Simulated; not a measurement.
# Straining Si2WN4 (monolayer): density functionals against G0W0, part 2 of 4

Wanted: gap changes of Si2WN4 (monolayer) under several strains (per length; ions relaxed at each).

A semilocal functional, HSE06 and G0W0, plane waves, PAW. Known limits of the many-body steps: not at the basis limit; coarse mesh for a sheet; no spin-orbit coupling; bindings not settled in the k mesh.

So far. Step 4 (Unstrained: excitons): The lowest singlet stands at 2.510 eV, 0.706 eV under the least direct gap on its mesh. Step 5 (Unstrained: PBE+SOC): The gap stands −0.02 eV against PBE.

## Step 6: Unstrained: HSE06

HSE06 mixes in a quarter of exact exchange at short range. Exchange couples all pairs of k points, which makes a full band path dear, so levels are read on the mesh and at chosen points.

This step: DFT, HSE06, plane waves, PAW; PAW set soft_1.

input.yaml reads:

```yaml
crystal:
  lattice:
    - [2.9139614646, 0.0, 0.0]
    - [-1.4569807323, 2.523564654, 0.0]
    - [0.0, 0.0, 37.2]
  atoms:
    - { symbol: W, position: [0.0, 0.0, 0.5] }
    - { symbol: "N", position: [0.3333333333, 0.6666666667, 0.5337161377] }
    - { symbol: "N", position: [0.3333333333, 0.6666666667, 0.4662838623] }
    - { symbol: Si, position: [0.3333333333, 0.6666666667, 0.5806953318] }
    - { symbol: Si, position: [0.3333333333, 0.6666666667, 0.4193046682] }
    - { symbol: "N", position: [0.6666666667, 0.3333333333, 0.5942489008] }
    - { symbol: "N", position: [0.6666666667, 0.3333333333, 0.4057510992] }
  periodic: [true, true, false]
kpoints:
  mp_grid: { grid: [6, 6, 1] }
  band_path:
    path: [[0.0, 0.0, 0.0], [0.5, 0.0, 0.0], [0.3333333333, 0.3333333333, 0.0]]
    npoints: 1
hamiltonian:
  xc: hse06
  pseudopotentials: { kind: paw, paw: { folder: soft_1 } }
scf:
  occupations: { method: fixed }
  n_extra_bands: 6
output:
  eigenvalues: true
```

On the command line:

```bash
$ dft run input.yaml --threads 4 --pin off --max-ram 17510MiB --backend cpu --events-out ev --progress --plain --runs-dir out
```

Numbers of over 12 decimals in the logs are rounded to 6 here.

Output:

```text
[...]
davidson cushion auto → on  (no smearing: the cushion is to keep the highest requested band from converging to the state above it; pin scf.eigensolver.cushion to override)
Crystal: 7 atoms, lattice volume = 273.553 Å³
Basis set: ecut = 420 eV, 5309 PW (Γ)
Bands: 27, of which v1, the nominal top of the filled ones, is band 21 counted from 1 (20 counted from 0)
Symmetry: 12 space group operations
[...]
k-points: 7 of 36 (time reversal used)
[...]
k-point 0: bands = [... 17 lower, -8.7465, -8.7465, -8.6886, -5.6018, -1.8978, -1.8978, -1.0641, -1.0641, ... 2 higher]
  k-point 1: bands = [... 17 lower, -9.3056, -9.2761, -8.5599, -6.3314, -2.0558, -1.8712, -1.1690, -0.3003, ... 2 higher]
  k-point 2: bands = [... 17 lower, -9.5343, -8.7912, -8.5139, -7.1919, -1.6723, -1.6085, -1.3799, -0.6056, ... 2 higher]
  k-point 6: bands = [... 17 lower, -9.5159, -8.9514, -8.6132, -5.9087, -2.9904, 0.0263, 0.5419, 0.8171, ... 2 higher]
  the weakly bound empty levels are not read free of the cell's end (exact_exchange)
[key lines of the parts left out:]
Free energy (F): -13201.779980 eV
Fermi energy:    -5.601809 eV
```

Elapsed: 57 s, on 4 threads of Arm Neoverse V1, shared host; peak memory 3.5 GiB.

This step gave:

```
gap                             : 2.611 eV
valence top at                  : Γ
conduction bottom at            : K
least direct gap                : 2.918 eV
ionisation potential (top face) : 5.602 eV
electron affinity (top face)    : 2.991 eV
```

The gap stands +0.56 eV against PBE.

## Step 7: Biaxial in xy +0.5 %: PBE

This step: DFT, PBE, plane waves, PAW; PAW set soft_1.

The cell differs from the one that the last finished run ended in (a 2.914 → 2.929 Å, b 2.914 → 2.929 Å).

input.yaml reads:

```yaml
crystal:
  lattice:
    - [2.9285312719, 0.0, 0.0]
    - [-1.464265636, 2.5361824773, 0.0]
    - [0.0, 0.0, 37.2]
  atoms:
    - { symbol: W, position: [0.0, 0.0, 0.5] }
    - { symbol: "N", position: [0.3333333333, 0.6666666667, 0.5335897302] }
    - { symbol: "N", position: [0.3333333333, 0.6666666667, 0.4664102698] }
    - { symbol: Si, position: [0.3333333333, 0.6666666667, 0.5805999029] }
    - { symbol: Si, position: [0.3333333333, 0.6666666667, 0.4194000971] }
    - { symbol: "N", position: [0.6666666667, 0.3333333333, 0.5940010008] }
    - { symbol: "N", position: [0.6666666667, 0.3333333333, 0.4059989992] }
  periodic: [true, true, false]
kpoints:
  mp_grid: { grid: [9, 9, 1] }
  band_path:
    path: [[0.0, 0.0, 0.0], [0.5, 0.0, 0.0], [0.3333333333, 0.3333333333, 0.0]]
    npoints: 1
hamiltonian:
  xc: pbe
  pseudopotentials: { kind: paw, paw: { folder: soft_1 } }
scf:
  occupations: { method: fermi_dirac, width: 0.02 }
  n_extra_bands: 6
output:
  eigenvalues: true
```

Output:

```text
[...]
Crystal: 7 atoms, lattice volume = 276.295 Å³
Basis set: ecut = 420 eV, 5321 PW (Γ)
Bands: 27, of which v1, the nominal top of the filled ones, is band 21 counted from 1 (20 counted from 0)
Symmetry: 12 space group operations
[...]
k-points: 12 of 81 (time reversal used)
[...]
k-point 1: bands = [... 17 lower, -8.1397, -8.1284, -7.5313, -5.3334, -2.4381, -2.2131, -1.7839, -1.2461 (-1.2461°), ... 2 higher]
  k-point 2: bands = [... 17 lower, -8.6126, -8.5304, -7.6128, -6.1057, -2.2365, -2.1232, -1.5720, -0.5095, ... 2 higher]
  k-point 11: bands = [... 17 lower, -8.4750, -7.8582, -7.5733, -5.4158, -3.1447, -0.5092, 0.0231, 0.2384, ... 2 higher]
  ° read free of the cell's end (the report's vacuum.weakly_bound_levels)
[key lines of the parts left out:]
SCF converged after 10 iterations
Free energy (F): -13200.042708 eV
Fermi energy:    -4.110381 eV
```

It took 4.9 s on 4 threads; peak memory 0.52 GiB; 18 s of CPU time.

This step gave:

- gap: 1.918 eV
- valence top at: Γ
- conduction bottom at: K
- least direct gap: 2.271 eV
- ionisation potential (top face): 5.062 eV
- electron affinity (top face): 3.145 eV

The gap is indirect, with the least direct gap 0.35 eV higher.

## Step 8: Biaxial in xy +0.5 %: G0W0

This step: G0W0 on PBE, plane waves, PAW; PAW set soft_1.

input.yaml, the sections that differ from step 7:

```yaml
kpoints:
  mp_grid: { grid: [6, 6, 1] }
scf:
  occupations: { method: fixed }
gw:
  n_empty_bands: 288
  ecut_chi: 60.0
  qp_bands: [v2, c2]
  qp_kpoints: band_edges
  screening: { model: contour_deformation }
# crystal, hamiltonian: as in step 7
# output: removed
```

Output:

```text
[...]
Crystal: 7 atoms, lattice volume = 276.295 Å³
Basis set: ecut = 420 eV, 5321 PW (Γ)
Bands: 28, of which v1, the nominal top of the filled ones, is band 21 counted from 1 (20 counted from 0)
Symmetry: 12 space group operations
[...]
k-points: 7 of 36 (time reversal used)
[...]
1    23     -2.1916   -15.4047    -3.7450   -20.2026  0.7664    -1.1130    -1.1387  root
[...]
6    20     -7.5738   -21.0992     3.4876   -17.0724  0.7601    -8.1198    -8.1130  root
     6    21     -5.4174   -20.7080     1.2536   -19.5090  0.7722    -5.3629    -5.3628  root
     6    22     -3.1488   -16.6232    -3.1869   -20.7088  0.7723    -2.2348    -2.2500  root
     6    23     -0.5106   -15.2839    -4.8107   -21.0995  0.7479     0.5267     0.4943  root
[key lines of the parts left out:]
SCF converged after 11 iterations
Free energy (F): -13200.040826 eV
Fermi energy:    -5.065878 eV
```

Wall time 2.2 min (4 threads); peak memory 2.4 GiB; 8.2 min of CPU time.

This step gave:

```yaml
bands_summed: 309
plane_waves_in_the_screening_matrix: 269
g0w0_gap_on_the_mesh: 2.781 eV
k_of_the_valence_top: 0, 0, 0
k_of_the_conduction_bottom: 0.3333, 0.3333, 0
starting_gap_on_the_mesh: 1.917 eV
least_direct_g0w0_gap_on_the_computed_points: 3.113 eV
```

The gap on the mesh goes from 1.92 eV to 2.78 eV, a correction of +0.86 eV. Between the two edge states, bare exchange in place of the xc potential would open the gap by 5.18 eV, and correlation takes back 4.31 eV.

## Step 9: Biaxial in xy +0.5 %: excitons

This step: Bethe-Salpeter equation with static RPA screening on PBE, plane waves, PAW; PAW set soft_1.

input.yaml: that of step 8 with these lines changed.

```diff
@@ -15,3 +15,3 @@
 kpoints:
-  mp_grid: { grid: [6, 6, 1] }
+  mp_grid: { grid: [9, 9, 1] }
 hamiltonian:
@@ -22,6 +22,14 @@
 gw:
-  n_empty_bands: 288
-  ecut_chi: 60.0
-  qp_bands: [v2, c2]
-  qp_kpoints: band_edges
-  screening: { model: contour_deformation }
+  n_empty_bands: 129
+  ecut_chi: 90
+  qp_bands: [v1, c1]
+  qp_kpoints: []
+  bse:
+    transition_bands: [v2, c3]
+    qp_source: scissors
+    spin: singlet
+    broadening: 0.05
+    e_max: 6
+    de: 0.05
+    n_excitons: 12
+    scissors: 0.844
```

Output:

```text
[...]
Crystal: 7 atoms, lattice volume = 276.295 Å³
Basis set: ecut = 420 eV, 5321 PW (Γ)
Bands: 28, of which v1, the nominal top of the filled ones, is band 21 counted from 1 (20 counted from 0)
Symmetry: 12 space group operations
[...]
k-points: 12 of 81 (time reversal used)
[...]
--- G₀W₀: static screening alone, 81 q-points, 129 empty bands' worth ---
[...]
bands read: the sum over 150 bands ends inside a degenerate multiplet in 1 slot, whose members it reads at an even weight; the widest, k=0: bands 150 to 151 (counted from 1) at 1/2 each
  no quasiparticle row is asked (gw.qp_kpoints: []): no self-energy is formed
[...]
direct gap over the transition bands E_g = 3.1150 eV
[...]
solver: dense (486 poles)
[...]
[key lines of the parts left out:]
SCF converged after 10 iterations
Free energy (F): -13200.042708 eV
Fermi energy:    -5.062144 eV
```

It took 1.8 min on 4 threads; peak memory 1.2 GiB; 6.8 min of CPU time.

This step gave:

```yaml
lowest_singlet_exciton: 2.415 eV
binding_of_the_lowest_state_below_the_direct_gap: 0.7000 eV
first_strong_exciton_over_a_fiftieth_of_the_strongest_listed: 2.415 eV
direct_gap_of_the_transition_levels: 3.115 eV
transitions_in_the_window: 486
```

The lowest singlet stands at 2.415 eV, 0.700 eV under the least direct gap on its mesh.

## Step 10: Biaxial in xy +0.5 %: PBE+SOC

This step: DFT, PBE with spin-orbit coupling, plane waves, PAW; PAW set soft_1.

input.yaml: that of step 9 with these lines changed.

```diff
@@ -16,20 +16,15 @@
   mp_grid: { grid: [9, 9, 1] }
+  band_path:
+    path: [[0.0, 0.0, 0.0], [0.5, 0.0, 0.0], [0.3333333333, 0.3333333333, 0.0]]
+    npoints: 1
 hamiltonian:
   xc: pbe
-  pseudopotentials: { kind: paw, paw: { folder: soft_1 } }
+  pseudopotentials: { kind: paw_fr, paw: { folder: soft_1 } }
 scf:
-  occupations: { method: fixed }
-gw:
-  n_empty_bands: 129
-  ecut_chi: 90
-  qp_bands: [v1, c1]
-  qp_kpoints: []
-  bse:
-    transition_bands: [v2, c3]
-    qp_source: scissors
-    spin: singlet
-    broadening: 0.05
-    e_max: 6
-    de: 0.05
-    n_excitons: 12
-    scissors: 0.844
+  occupations: { method: fermi_dirac, width: 0.02 }
+  n_extra_bands: 12
+magnetization:
+  noncollinear: true
+  spin_orbit: true
+output:
+  eigenvalues: true
```

Output:

```text
[...]
Crystal: 7 atoms, lattice volume = 276.295 Å³
Basis set: ecut = 420 eV, 5321 PW (Γ)
Bands: 54, of which v1, the nominal top of the filled ones, is band 42 counted from 1 (41 counted from 0)
Symmetry: 12 space group operations + 12 with time reversal
[...]
k-points: 12 of 81 (time reversal used)
Projection manifold: j_resolved (fully-relativistic pseudo-atomic orbitals)
[...]
k-point 1: bands = [... 38 lower, -7.5346, -7.5346, -5.3305, -5.3305, -2.5347, -2.5347, -2.1469, -2.1469, ... 8 higher]
  k-point 2: bands = [... 38 lower, -7.6119, -7.6119, -6.0953, -6.0953, -2.3665, -2.3665, -2.0370, -2.0370, ... 8 higher]
  k-point 11: bands = [... 38 lower, -7.6067, -7.5182, -5.6121, -5.2047, -3.1610, -3.1500, -0.8284, -0.2116, ... 8 higher]
  ° read free of the cell's end (the report's vacuum.weakly_bound_levels)
[key lines of the parts left out:]
SCF converged after 9 iterations
Magnetization: |M| = 0.0000 μB,  M = (+0.0000, +0.0000, +0.0000) μB
Free energy (F): -13224.661649 eV
Fermi energy:    -4.116327 eV
```

The job ended after 30 s (4 threads; peak memory 1.5 GiB).

Numbers from this step:

| Quantity | Value |
| --- | --- |
| gap | 1.902 eV |
| valence top at | Γ |
| conduction bottom at | K |
| least direct gap | 2.044 eV |
| ionisation potential (top face) | 5.063 eV |
| electron affinity (top face) | 3.161 eV |

The gap stands −0.02 eV against PBE.

## Step 11: Biaxial in xy +0.5 %: HSE06

This step: DFT, HSE06, plane waves, PAW; PAW set soft_1.

input.yaml, the sections that differ from step 10:

```yaml
kpoints:
  mp_grid: { grid: [6, 6, 1] }
  band_path:
    path: [[0.0, 0.0, 0.0], [0.5, 0.0, 0.0], [0.3333333333, 0.3333333333, 0.0]]
    npoints: 1
hamiltonian:
  xc: hse06
  pseudopotentials: { kind: paw, paw: { folder: soft_1 } }
scf:
  occupations: { method: fixed }
  n_extra_bands: 6
# crystal, output: as in step 10
# magnetization: removed
```

Output:

```text
[...]
Crystal: 7 atoms, lattice volume = 276.295 Å³
Basis set: ecut = 420 eV, 5321 PW (Γ)
Bands: 27, of which v1, the nominal top of the filled ones, is band 21 counted from 1 (20 counted from 0)
Symmetry: 12 space group operations
[...]
k-points: 7 of 36 (time reversal used)
[...]
k-point 0: bands = [... 17 lower, -8.7576, -8.7576, -8.6273, -5.5383, -1.8857, -1.8857, -1.1543, -1.1012, ... 2 higher]
  k-point 1: bands = [... 17 lower, -9.2763, -9.2743, -8.5129, -6.2771, -2.0328, -1.8637, -1.2106, -0.3414, ... 2 higher]
  k-point 2: bands = [... 17 lower, -9.4679, -8.8099, -8.4582, -7.1438, -1.6704, -1.6278, -1.4130, -0.6481, ... 2 higher]
  k-point 6: bands = [... 17 lower, -9.4696, -8.8989, -8.5644, -5.8956, -3.0731, 0.0218, 0.6131, 0.8580, ... 2 higher]
  the weakly bound empty levels are not read free of the cell's end (exact_exchange)
[key lines of the parts left out:]
Free energy (F): -13201.743259 eV
Fermi energy:    -5.538340 eV
```

Wall time 58 s (4 threads); peak memory 3.5 GiB; 3.5 min of CPU time.

This step gave:

```yaml
gap: 2.465 eV
valence_top_at: Γ
conduction_bottom_at: K
least_direct_gap: 2.822 eV
ionisation_potential_top_face: 5.538 eV
electron_affinity_top_face: 3.073 eV
```

The gap stands +0.55 eV against PBE.

## Step 12: Biaxial in xy -4.0 %: PBE

This step: DFT, PBE, plane waves, PAW; PAW set soft_1.

The cell differs from the one that the last finished run ended in (a 2.929 → 2.797 Å, b 2.929 → 2.797 Å).

input.yaml reads:

```yaml
crystal:
  lattice:
    - [2.797403006, 0.0, 0.0]
    - [-1.398701503, 2.4226220678, 0.0]
    - [0.0, 0.0, 37.2]
  atoms:
    - { symbol: W, position: [0.0, 0.0, 0.5] }
    - { symbol: "N", position: [0.3333333333, 0.6666666667, 0.5347388602] }
    - { symbol: "N", position: [0.3333333333, 0.6666666667, 0.4652611398] }
    - { symbol: Si, position: [0.3333333333, 0.6666666667, 0.5815026799] }
    - { symbol: Si, position: [0.3333333333, 0.6666666667, 0.4184973201] }
    - { symbol: "N", position: [0.6666666667, 0.3333333333, 0.5965200934] }
    - { symbol: "N", position: [0.6666666667, 0.3333333333, 0.4034799066] }
  periodic: [true, true, false]
kpoints:
  mp_grid: { grid: [9, 9, 1] }
  band_path:
    path: [[0.0, 0.0, 0.0], [0.5, 0.0, 0.0], [0.3333333333, 0.3333333333, 0.0]]
    npoints: 1
hamiltonian:
  xc: pbe
  pseudopotentials: { kind: paw, paw: { folder: soft_1 } }
scf:
  occupations: { method: fermi_dirac, width: 0.02 }
  n_extra_bands: 6
output:
  eigenvalues: true
```

Output:

```text
[...]
Crystal: 7 atoms, lattice volume = 252.106 Å³
Basis set: ecut = 420 eV, 5009 PW (Γ)
Bands: 27, of which v1, the nominal top of the filled ones, is band 21 counted from 1 (20 counted from 0)
Symmetry: 12 space group operations
[...]
k-points: 12 of 81 (time reversal used)
[...]
k-point 1: bands = [... 17 lower, -8.4594, -8.0802, -7.8086, -5.9479, -2.6714, -2.3670, -1.4622 (-1.4622°), -0.9403 (-0.9403°), ... 2 higher]
  k-point 2: bands = [... 17 lower, -8.6912, -8.4143, -8.0819, -6.6358, -2.6331, -2.1767, -1.3600, -0.2077, ... 2 higher]
  k-point 11: bands = [... 17 lower, -8.9170, -8.3270, -8.0099, -5.5709, -2.4671, -0.7139, -0.6440, -0.2473, ... 2 higher]
  ° read free of the cell's end (the report's vacuum.weakly_bound_levels)
[key lines of the parts left out:]
SCF converged after 10 iterations
Free energy (F): -13199.487754 eV
Fermi energy:    -4.242892 eV
```

Elapsed: 4.6 s, on 4 threads; peak memory 0.5 GiB; 17 s of CPU time.

This step gave:

| Quantity | Value |
| --- | --- |
| gap | 2.551 eV |
| valence top at | K |
| conduction bottom at | M |
| least direct gap | 3.104 eV |
| ionisation potential (top face) | 5.571 eV |
| electron affinity (top face) | 3.020 eV |

The gap is indirect, with the least direct gap 0.55 eV higher.

## Step 13: Biaxial in xy -4.0 %: G0W0

This step: G0W0 on PBE, plane waves, PAW; PAW set soft_1.

input.yaml, the sections that differ from step 12:

```yaml
kpoints:
  mp_grid: { grid: [6, 6, 1] }
scf:
  occupations: { method: fixed }
gw:
  n_empty_bands: 288
  ecut_chi: 60.0
  qp_bands: [v2, c2]
  qp_kpoints: band_edges
  screening: { model: contour_deformation }
# crystal, hamiltonian: as in step 12
# output: removed
```

Output:

```text
[...]
Crystal: 7 atoms, lattice volume = 252.106 Å³
Basis set: ecut = 420 eV, 5009 PW (Γ)
Bands: 28, of which v1, the nominal top of the filled ones, is band 21 counted from 1 (20 counted from 0)
Symmetry: 12 space group operations
[...]
k-points: 7 of 36 (time reversal used)
[...]
1    23     -2.3127   -15.7574    -3.6252   -20.4957  0.7820    -1.1809    -1.1996  root
[...]
6    20     -8.0089   -21.4665     3.4898   -17.3763  0.7711    -8.6149    -8.6093  root
     6    21     -5.5698   -21.0598     1.4141   -19.6365  0.7875    -5.5789    -5.5789  root
     6    22     -2.4676   -17.0225    -3.4320   -21.4406  0.7879    -1.4684    -1.4815  root
     6    23     -0.7136    -8.0953    -4.4917   -13.6841  0.7959     0.4057     0.3835  root
[key lines of the parts left out:]
SCF converged after 10 iterations
Free energy (F): -13199.483192 eV
Fermi energy:    -5.569824 eV
```

It took 1.9 min on 4 threads; peak memory 2.3 GiB; 7.4 min of CPU time.

Numbers from this step:

```
bands summed                                 : 309
plane waves in the screening matrix          : 257
G0W0 gap on the mesh                         : 3.475 eV
k of the valence top                         : 0.3333, 0.3333, 0
k of the conduction bottom                   : 0, -0.5, 0
starting gap on the mesh                     : 2.550 eV
least direct G0W0 gap on the computed points : 4.097 eV
```

The gap on the mesh goes from 2.55 eV to 3.48 eV, a correction of +0.92 eV. Between the two edge states, bare exchange in place of the xc potential would open the gap by 6.40 eV, and correlation takes back 5.48 eV.

## Step 14: Biaxial in xy -4.0 %: excitons

This step: Bethe-Salpeter equation with static RPA screening on PBE, plane waves, PAW; PAW set soft_1.

input.yaml: that of step 13 with these lines changed.

```diff
@@ -15,3 +15,3 @@
 kpoints:
-  mp_grid: { grid: [6, 6, 1] }
+  mp_grid: { grid: [9, 9, 1] }
 hamiltonian:
@@ -22,6 +22,14 @@
 gw:
-  n_empty_bands: 288
-  ecut_chi: 60.0
-  qp_bands: [v2, c2]
-  qp_kpoints: band_edges
-  screening: { model: contour_deformation }
+  n_empty_bands: 118
+  ecut_chi: 90
+  qp_bands: [v1, c1]
+  qp_kpoints: []
+  bse:
+    transition_bands: [v2, c2]
+    qp_source: scissors
+    spin: singlet
+    broadening: 0.05
+    e_max: 7
+    de: 0.05
+    n_excitons: 12
+    scissors: 0.995
```

Output:

```text
[...]
Crystal: 7 atoms, lattice volume = 252.106 Å³
Basis set: ecut = 420 eV, 5009 PW (Γ)
Bands: 28, of which v1, the nominal top of the filled ones, is band 21 counted from 1 (20 counted from 0)
Symmetry: 12 space group operations
[...]
k-points: 12 of 81 (time reversal used)
[...]
k-point 11: bands = [... 17 lower, -8.9169, -8.3269, -8.0098, -5.5709, -2.4671, -0.7137, -0.6439, -0.2471, ... 3 higher]
  ° read free of the cell's end (the report's vacuum.weakly_bound_levels)
--- G₀W₀: static screening alone, 81 q-points, 118 empty bands' worth ---
[...]
no quasiparticle row is asked (gw.qp_kpoints: []): no self-energy is formed
[...]
direct gap over the transition bands E_g = 4.0987 eV
[...]
solver: dense (326 poles)
[...]
[key lines of the parts left out:]
SCF converged after 10 iterations
Free energy (F): -13199.487754 eV
Fermi energy:    -5.570866 eV
```

Elapsed: 90 s, on 4 threads; peak memory 1.1 GiB.

Numbers from this step:

```
lowest singlet exciton                                         : 3.344 eV
binding of the lowest state below the direct gap               : 0.7548 eV
first strong exciton (over a fiftieth of the strongest listed) : 3.344 eV
direct gap of the transition levels                            : 4.099 eV
transitions in the window                                      : 326
```

The lowest singlet stands at 3.344 eV, 0.755 eV under the least direct gap on its mesh.

(Part 2 of 4 ends here.)

[Paths, hosts, dates, memory and timing lines, banners, echoed tables and standing remarks are left out of the program output.]

[Logs are printed without paths, hosts, clocks, repeated set-up lines and the standing remarks that a program may print on its own settings, such as how far it seeks lower states.]

[Runs of the session that timed out or met a known fault of the program may be left out.]

[Cells called generated may have been cut or substituted from an entry of the Crystallography Open Database or the Materials Project.]

[Hosts, paths, dates, database ids (printed as entryN), source tags and the programs' standing remarks are cut or masked in the printed files.]
